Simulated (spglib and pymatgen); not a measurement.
**MoCl5 structure problem**

```
MoCl5
1.0
    6.22586     0.00000     0.00000
   -2.96247     6.02742     0.00000
   -0.13158    -3.34593     8.50677
Mo Cl
2 10
Cartesian
 -1.56405   1.90304   6.08677
  4.69585   0.77844   2.42001
 -0.57779   2.63417   3.87441
  3.70959   0.04732   4.63236
  0.31172  -0.37874   3.03828
  2.82008   3.06022   5.46850
  2.34949  -2.37242   7.14331
  0.78232   5.05390   1.36347
 -0.56074   1.62880   0.56391
  3.69254   1.05269   7.94286
  0.26167   0.57255   6.26498
  2.87013   2.10893   2.24179
```

### Question
Give the reciprocal lattice vectors (with 2π) and the volume of the Brillouin zone.

### Answer
rows in 1/Å:
```
1.0092  0.4960  0.2107
0.0000  1.0424  0.4100
0.0000  0.0000  0.7386
```

Zone volume 0.7770 Å⁻³.

### Question
How many irreducible k-points remain of a Γ-centred 4×4×3 mesh, with time reversal?

### Answer
26 of 48.

The structure is the DFT-relaxed one (GGA, GGA+U or r2SCAN) of Materials Project entry mp-569436. Analysis: spglib and pymatgen, 0.01 Å.
